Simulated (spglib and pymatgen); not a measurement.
SrPSe3: monoclinic, a = 7.0690 Å, b = 7.8616 Å, c = 11.9791 Å, α = 90.00°, β = 124.55°, γ = 90.00°.

Task: Compute d for (201) and (301) and their interplanar angle.

Result: d(201) = 2.442 Å, d(301) = 1.728 Å, angle between normals 3.5°; both lie in the zone [010].

Task: Give the spacings of the planes (130) and (012) and the angle between them.

Result: d(130) = 2.390 Å, d(012) = 4.179 Å, angle between normals 47.0°; both lie in the zone [6 -2 1].

Task: Give the spacings of the planes (021) and (221) and the angle between them.

Result: d(021) = 3.652 Å, d(221) = 2.074 Å, angle between normals 44.2°; both lie in the zone [0 1 -2].

Coordinates from mp-7198 of the Materials Project (computed, not measured). (spglib and pymatgen; tolerance 0.01 Å.)
